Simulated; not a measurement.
# Se on Cu(111): change of the work function, part 3 of 3

Aim: the work function of Cu(111) at several coverages of Se (fcc site), and the dipole that each adsorbate carries.

Plane-wave DFT, PBE, built-in PAW.

So far, work function, upper face (eV): step 2 (the clean slab) 4.79; step 3 (17 atoms, coverage 0.25 ML, cell 2x2) 5.16.

### Step 4. Adsorbate added, k-mesh 12×12×1, coverage 1 ML

System of this step: Se/Cu(111). The cell holds 5 atoms: 4 Cu and 1 Se. Its edges and angles: a = 2.553 Å, b = 2.553 Å, c = 26.389 Å, α = 90.0°, β = 90.0°, γ = 60.0°. Vacuum lies along c.

Another coverage, to see how the dipoles act on each other as their distance changes.

The input, input.yaml:

```yaml
crystal:
  lattice:
    - [2.5526554801, 0.0, 0.0]
    - [1.27632774, 2.2106644929, 0.0]
    - [0.0, 0.0, 26.3893181906]
  atoms:
    - { symbol: Cu, position: [0.0, 0.0, 0.3410470833] }
    - { symbol: Cu, position: [0.3333333333, 0.3333333333, 0.4200273153] }
    - { symbol: Cu, position: [0.6666666667, 0.6666666667, 0.4990075473] }
    - { symbol: Cu, position: [0.0, 0.0, 0.5779877792] }
    - { symbol: Se, position: [0.3333333333, 0.3333333333, 0.6589529167] }
kpoints:
  mp_grid: { grid: [12, 12, 1] }
hamiltonian:
  xc: pbe
scf:
  occupations: { method: fermi_dirac, width: 0.1 }
  convergence: { dr2_threshold: 1.0e-08 }
efield:
  axis: 3
  dipole_correction: true
  ramp_position: 0.97
  ramp_width: 0.06
relax:
  f_tol: 0.02
  max_steps: 60
  constraints: [{ sites: [0, 1] }]
output:
  write_potential: true
  write_density: true
  volumetric_format: npy
```

Started as:

```sh
> dft run input.yaml --threads 4 --pin off --max-ram 6144MiB --backend cpu --events-out ev --progress --plain --runs-dir out
```

Numbers of over 12 decimals in the logs are rounded to 6 here.

The program printed:

```text
[...]
Crystal: 5 atoms, lattice volume = 148.917 Å³
Basis set: ecut = 420 eV, 2963 PW (Γ), exchange–correlation on 36×36×360 points (8 copies of the dense FFT grid, shifted against one another)
Bands: 56, of which v1, the nominal top of the filled ones, is band 46 counted from 1 (45 counted from 0)
Symmetry: 6 space group operations
[...]
k-points: 19 of 144 (time reversal used)
[...]
SCF iter   1: F=—  HF=-31967.994434 eV  |F-HF|=—  |Δ(HF+E_count)|=         —  Δρ=8.57e-3  dr2=2.70e0  ethr=1.77e-3  p=0.028 e·Å  D=3.40e-2 V/Å  ΔV_dip=-0.90 eV  dr2_dipole=1.32e0  V_vac-E_F(+/−)=3.66/4.56 eV  ⟨swp⟩=8.5  Hψ=4693  notcnv=0  defer=30
[...]
SCF iter  14: F=-31967.933187 eV  HF=-31967.933187 eV  |F-HF|=6.21e-9  |Δ(HF+E_count)|=   1.37e-8  Δρ=1.27e-6  dr2=2.02e-9  ethr=1.09e-11  p=0.036 e·Å  D=4.34e-2 V/Å  ΔV_dip=-1.15 eV  dr2_dipole=8.44e-12  V_vac-E_F(+/−)=3.74/4.88 eV  ⟨swp⟩=9.8  Hψ=7316  notcnv=0
SCF 1 converged in 14 iterations: F = -31967.933187 eV  dr2 = 2.02e-9
[...]
relax step   1: F+E_penalty+E_count = -31967.93318667 eV  Δ(F+E_penalty+E_count) = +0.000e0 eV  max|allowed force component| = 8.323e-1 eV/Å  Δτ_max = 0.0000 Å  (14 SCF iters, accepted)
[...]
SCF iter   1: F=—  HF=-31968.005262 eV  |F-HF|=—  |Δ(HF+E_count)|=         —  Δρ=3.49e-3  dr2=5.48e-2  ethr=4.09e-5  p=0.036 e·Å  D=4.34e-2 V/Å  ΔV_dip=-1.15 eV  dr2_dipole=2.27e-2  V_vac-E_F(+/−)=3.77/4.91 eV  ⟨swp⟩=2.0  Hψ=4089  notcnv=0  defer=48
[...]
eigensolver tolerance schedule calibrated: the retry pair's looser diagonalisation under-reported the residual by θ = 0.31 (0.17/decade); ethr = c·dr2/N_el runs at the constant in force after the calibration composes with the one it found (an armed cap, an earlier calibration), c = 3.6e-2
[...]
SCF iter   2: F=—  HF=-31968.003201 eV  |F-HF|=—  |Δ(HF+E_count)|=   2.06e-3  Δρ=2.93e-3  dr2=8.25e-3  ethr=2.13e-5  p=0.030 e·Å  D=3.61e-2 V/Å  ΔV_dip=-0.95 eV  dr2_dipole=2.09e-4  V_vac-E_F(+/−)=3.93/4.88 eV  ⟨swp⟩=2.1  Hψ=1925  notcnv=0  defer=48
[...]
SCF iter  11: F=-31968.001629 eV  HF=-31968.001629 eV  |F-HF|=4.14e-8  |Δ(HF+E_count)|=   5.98e-8  Δρ=1.16e-6  dr2=2.61e-9  ethr=3.89e-12  p=0.031 e·Å  D=3.78e-2 V/Å  ΔV_dip=-1.00 eV  dr2_dipole=1.82e-11  V_vac-E_F(+/−)=3.88/4.88 eV  ⟨swp⟩=9.1  Hψ=6480  notcnv=0
SCF 2 converged in 11 iterations: F = -31968.001629 eV  dr2 = 2.61e-9
relax step   2: F+E_penalty+E_count = -31968.00162916 eV  Δ(F+E_penalty+E_count) = -6.844e-2 eV  max|allowed force component| = 5.104e-1 eV/Å  Δτ_max = 0.1113 Å  (11 SCF iters, accepted)
SCF iter   1: F=—  HF=-31968.067951 eV  |F-HF|=—  |Δ(HF+E_count)|=         —  Δρ=5.22e-3  dr2=1.38e-1  ethr=1.39e-3  p=0.031 e·Å  D=3.78e-2 V/Å  ΔV_dip=-1.00 eV  dr2_dipole=6.82e-2  V_vac-E_F(+/−)=3.92/4.92 eV  ⟨swp⟩=6.1  Hψ=3080  notcnv=0  defer=36
[...]
SCF iter  11: F=-31968.059047 eV  HF=-31968.059047 eV  |F-HF|=2.60e-8  |Δ(HF+E_count)|=   7.50e-8  Δρ=1.52e-6  dr2=5.12e-9  ethr=1.09e-11  p=0.021 e·Å  D=2.58e-2 V/Å  ΔV_dip=-0.68 eV  dr2_dipole=1.09e-9  V_vac-E_F(+/−)=4.19/4.87 eV  ⟨swp⟩=9.1  Hψ=6734  notcnv=0
SCF 3 converged in 11 iterations: F = -31968.059047 eV  dr2 = 5.12e-9
relax step   3: F+E_penalty+E_count = -31968.05904687 eV  Δ(F+E_penalty+E_count) = -5.742e-2 eV  max|allowed force component| = 3.154e-1 eV/Å  Δτ_max = 0.1628 Å  (11 SCF iters, accepted)
[...]
relax step   4: F+E_penalty+E_count = -31968.07865836 eV  Δ(F+E_penalty+E_count) = -1.961e-2 eV  max|allowed force component| = 4.117e-2 eV/Å  Δτ_max = 0.2000 Å  (10 SCF iters, accepted)
SCF iter   1: F=—  HF=-31968.078810 eV  |F-HF|=—  |Δ(HF+E_count)|=         —  Δρ=3.01e-4  dr2=8.23e-5  ethr=1.43e-6  p=0.013 e·Å  D=1.55e-2 V/Å  ΔV_dip=-0.41 eV  dr2_dipole=1.31e-5  V_vac-E_F(+/−)=4.44/4.85 eV  ⟨swp⟩=2.6  Hψ=2045  notcnv=0  defer=50
[...]
SCF iter   8: F=-31968.078772 eV  HF=-31968.078772 eV  |F-HF|=2.92e-9  |Δ(HF+E_count)|=   1.11e-8  Δρ=1.50e-6  dr2=4.73e-9  ethr=1.09e-11  p=0.013 e·Å  D=1.56e-2 V/Å  ΔV_dip=-0.41 eV  dr2_dipole=5.52e-10  V_vac-E_F(+/−)=4.43/4.85 eV  ⟨swp⟩=8.1  Hψ=6257  notcnv=0
SCF 5 converged in 8 iterations: F = -31968.078772 eV  dr2 = 4.73e-9
relax step   5: F+E_penalty+E_count = -31968.07877191 eV  Δ(F+E_penalty+E_count) = -1.136e-4 eV  max|allowed force component| = 9.094e-4 eV/Å  Δτ_max = 0.0045 Å  (8 SCF iters, accepted)
[...]
SCF converged after 8 iterations
Free energy (F): -31968.078772 eV
[...]
Internal energy: -31968.024679 eV  (E = F + TS)
E sigma→0 (E₀):  -31968.051725 eV
Entropy (-TS):   -0.054093 eV (-10.819 meV/atom)
Fermi energy:    4.386127 eV
Dipole field:    D = 0.015603 V/Å  (p = 0.012841 e·Å, saw-weighted, corrected)
Work function:   Φ+ = 4.4350 eV   Φ− = 4.8467 eV
[...]
--- Forces (eV/Å), atoms counted from 1 ---
  atom   1  Cu     0.00000000    -0.00000000    -0.00500621
  atom   2  Cu     0.00000000    -0.00000000     0.00599510
  atom   3  Cu    -0.00000000     0.00000000    -0.00056661
  atom   4  Cu     0.00000000     0.00000000    -0.00090943
  atom   5  Se    -0.00000000     0.00000000     0.00050233
  max |Σ_I F_I| component: 1.52e-5 eV/Å
--- Band table (eV; the first three rows and the last of 19) ---
  k-point 0: bands = [... 42 lower, 2.6551, 2.6551, 2.8415, 2.8415, 3.5924, 5.1032, 8.2895, 8.8161, ... 6 higher]
  k-point 1: bands = [... 42 lower, 2.5232, 2.6551, 2.8189, 2.8444, 4.0196, 5.4544, 8.4809, 9.0200, ... 6 higher]
  k-point 2: bands = [... 42 lower, 2.5034, 2.6525, 2.8516, 3.1421, 4.7628, 6.3192, 6.5025, 9.0707, ... 6 higher]
  k-point 18: bands = [... 42 lower, 2.7594, 2.7689, 4.2922, 7.8419, 8.0772, 8.1637, 8.4876, 8.9177, ... 6 higher]
--- Relaxed structure (5 steps of the walk, 5 accepted, 0 SCFs on fresh bases) ---
  F+E_penalty+E_count = -31968.07877191 eV   max|allowed force component| = 9.094e-4 eV/Å
  atoms:
[...]
- { symbol: Cu, position: [0.333333, 0.333333, 0.4200273153] }
    - { symbol: Cu, position: [0.666667, 0.666667, 0.499050] }
[...]
- { symbol: Se, position: [0.333333, 0.333333, 0.676777] }
```

The job ended after 14 s (4 threads of INTEL XEON PLATINUM 8581C at 2.10GHz (Emerald Rapids), shared host; peak memory 0.61 GiB; 53 s of CPU time).

The steps of the relaxation:

```
step  energy less that of the first step (eV)  largest force component (eV/Å)
   1                                   0.0000                          0.8323
   2                                  -0.0684                          0.5104
   3                                  -0.1259                          0.3154
   4                                  -0.1455                          0.0412
   5                                  -0.1456                          0.0009
```

The run keeps the 6 symmetry operations that it works with, so distortions that break them were not tested.

The atoms that moved most (Å):

```
atom     dx     dy      dz  length
 Se5  0.000  0.000   0.470   0.470
 Cu4  0.000  0.000  -0.008   0.008
```

Final coordinates:

```cif
data_structure
_symmetry_space_group_name_H-M 'P 1'
_symmetry_Int_Tables_number 1
_cell_length_a 2.5527
_cell_length_b 2.5527
_cell_length_c 26.3893
_cell_angle_alpha 90.000
_cell_angle_beta 90.000
_cell_angle_gamma 60.000
_cell_volume 148.92
loop_
_atom_site_label
_atom_site_type_symbol
_atom_site_fract_x
_atom_site_fract_y
_atom_site_fract_z
_atom_site_occupancy
Cu1 Cu 0.00000 0.00000 0.34105 1
Cu2 Cu 0.33333 0.33333 0.42003 1
Cu3 Cu 0.66667 0.66667 0.49905 1
Cu4 Cu 0.00000 0.00000 0.57770 1
Se5 Se 0.33333 0.33333 0.67678 1
```

Numbers from this step:

- energy at zero smearing: -31968.0517 eV
- work function, upper face: 4.435 eV
- work function, lower face: 4.847 eV
- dipole along the normal: 0.01284 e·Å
- step between the vacuum levels: -0.4117 eV

Running mean over 2.084 Å of the planar mean; the ramp of the sawtooth is left out. The electron's electrostatic potential energy less the Fermi level by z:

```
z (Å)  electron's electrostatic potential energy less the Fermi level (eV)
  3.5                                                                 4.85
  4.0                                                                 4.85
  4.5                                                                 4.85
  5.0                                                                 4.84
  5.5                                                                 4.83
  6.0                                                                 4.80
  6.5                                                                 4.66
  7.0                                                                 4.17
  7.5                                                                 2.08
  8.0                                                                -2.67
  8.5                                                                -7.05
  9.0                                                                -8.46
  9.5                                                                -8.67
 10.0                                                                -8.72
 10.5                                                                -8.76
 11.0                                                                -8.78
 11.5                                                                -8.76
 12.0                                                                -8.74
 12.5                                                                -8.75
 13.0                                                                -8.77
 13.5                                                                -8.79
 14.0                                                                -8.83
 14.5                                                                -8.84
 15.0                                                                -8.83
 15.5                                                                -8.51
 16.0                                                                -6.61
 16.5                                                                -4.71
 17.0                                                                -5.04
 17.5                                                                -7.40
 18.0                                                                -7.96
 18.5                                                                -5.45
 19.0                                                                -1.63
 19.5                                                                 2.02
 20.0                                                                 3.89
 20.5                                                                 4.32
 21.0                                                                 4.41
 21.5                                                                 4.43
 22.0                                                                 4.43
 22.5                                                                 4.43
 23.0                                                                 4.43
```

The relaxation took 5 steps and lowered the energy by 0.15 eV; the largest force on the free atoms ends at 9.1e-4 eV/Å.

The covered face has 4.44 eV, -0.35 eV against the clean one; the bare back face has moved by +0.06 eV, a measure of how thin the slab is.

### Step 5. Work function against coverage

This step: plane-wave DFT, PBE, built-in PAW; work function against coverage.

The runs are now put side by side.

Numbers from this step:

```yaml
work_function_of_the_clean_face: 4.786 eV
largest_change_of_the_work_function: 0.3775 eV
```

Table of work function of the covered face by coverage:

```
coverage (adsorbates/nm²)  work function of the covered face (eV)
                     0.00                                    4.79
                     4.43                                    5.16
                    17.72                                    4.44
```

The dipole per adsorbate comes from the change of the cell's dipole. Coverage, by row:

```
coverage (1/nm²)  coverage (ML)  work function (eV)  change (eV)  dipole per adsorbate, positive end outwards (debye)  mean height of the added atoms over the highest substrate atom (Å)
            4.43           0.25               5.163       0.3775                                               -0.207                                                               1.801
           17.72              1               4.435      -0.3508                                                0.062                                                               2.615
```

### Step 6. Results

| Item | Value |
| --- | --- |
| work function of the clean face | 4.79 eV |
| work function at 0.25 ML | 5.16 eV |
| work function at 1 ML | 4.44 eV |
| dipole per adsorbate at 0.25 ML, positive end outwards | -0.21 D |

What this shows: Se raises the work function of Cu(111) at the lowest coverage, by 0.38 eV: the adsorbate layer has its negative end outwards. The change reverses its sign between the lowest and the highest coverage, while the adsorbate's height goes from 1.8 to 2.6 Å. At the highest coverage the adsorbates are pressed to about 2.6 Å, closer than unbonded atoms of this kind usually come, so a real layer may not reach it. The slab has 4 layers, at the tabulated experimental lattice constant, one starting site was run, and quantum-size effects of a slab this thin can reach one or two tenths of an eV.

[Logs are printed without paths, hosts, clocks, repeated set-up lines and the standing remarks that a program may print on its own settings, such as how far it seeks lower states.]

[Hosts, paths, dates, database ids (printed as entryN), source tags and the programs' standing remarks are cut or masked in the printed files.]

[Maps of the electrostatic potential energy from the program leave out the sawtooth potential of an applied field or a dipole correction, so their vacuum need not be flat; planar profiles and work functions include it.]
